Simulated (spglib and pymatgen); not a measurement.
This cell was written in a non-standard basis with a shifted origin.

```yaml
crystal:
  lattice:
    - [14.87058, 2.18625, 9.71565]
    - [-2.65294, 4.36221, 3.07895]
    - [12.31266, -3.18697, 9.35177]
  atoms:
    - { symbol: Ba, position: [0.72626, 0.52960, 0.53726] }
    - { symbol: Ba, position: [0.54830, 0.04089, 0.55986] }
    - { symbol: Ba, position: [0.23756, 0.35163, 0.18134] }
    - { symbol: Ba, position: [0.22626, 0.02960, 0.53726] }
    - { symbol: Ba, position: [0.71496, 0.20756, 0.89319] }
    - { symbol: Ba, position: [0.40422, 0.51830, 0.51467] }
    - { symbol: O, position: [0.74083, 0.86747, 0.68434] }
    - { symbol: O, position: [0.74083, 0.33880, 0.68434] }
    - { symbol: O, position: [0.74036, 0.69172, 0.86151] }
    - { symbol: O, position: [0.21168, 0.69172, 0.39019] }
    - { symbol: O, position: [0.21216, 0.86747, 0.21301] }
    - { symbol: O, position: [0.06413, 0.54417, 0.03774] }
    - { symbol: O, position: [0.53546, 0.54417, 0.56641] }
    - { symbol: O, position: [0.88838, 0.54370, 0.03679] }
    - { symbol: O, position: [0.73615, 0.53949, 0.02737] }
    - { symbol: O, position: [0.21637, 0.01971, 0.04715] }
    - { symbol: O, position: [0.73615, 0.00982, 0.02737] }
    - { symbol: O, position: [0.88838, 0.01502, 0.03679] }
    - { symbol: O, position: [0.21637, 0.54938, 0.04715] }
    - { symbol: O, position: [0.41706, 0.01502, 0.50811] }
    - { symbol: O, position: [0.06413, 0.01550, 0.03774] }
    - { symbol: O, position: [0.20648, 0.53949, 0.55704] }
    - { symbol: O, position: [0.21168, 0.22040, 0.39019] }
    - { symbol: O, position: [0.74604, 0.01971, 0.51748] }
    - { symbol: Ru, position: [0.14519, 0.77733, 0.03273] }
    - { symbol: Ru, position: [0.97399, 0.94853, 0.37513] }
    - { symbol: Ru, position: [0.80733, 0.78186, 0.04180] }
    - { symbol: Ru, position: [0.97853, 0.61066, 0.69940] }
    - { symbol: Y, position: [0.97626, 0.27960, 0.03726] }
    - { symbol: Y, position: [0.47626, 0.77960, 0.03726] }
```

Task: Determine the space group and list the independent atoms.

Result: Hexagonal, point group 6/mmm, Pearson symbol hP30; the primitive cell holds 30 atoms. Sites, in one of the equivalent choices of origin:

Space group P6₃/mmc (No. 194); a = b = 5.962 Å, c = 14.617 Å, α = β = 90.00°, γ = 120.00°

```csv
atom,site,symmetry,x,y,z
Ba,4f,3m.,0.6667,0.3333,0.0946
Ba,2b,-6m2,0.0000,0.0000,0.2500
Y,2a,-3m.,0.0000,0.0000,0.0000
Ru,4f,3m.,0.3333,0.6667,0.1644
O,12k,.m.,0.1762,0.3524,0.0884
O,6h,mm2,0.0198,0.5099,0.2500
```

Coordinates from mp-18701 of the Materials Project (computed, not measured). By spglib and pymatgen, symprec 0.01 Å.
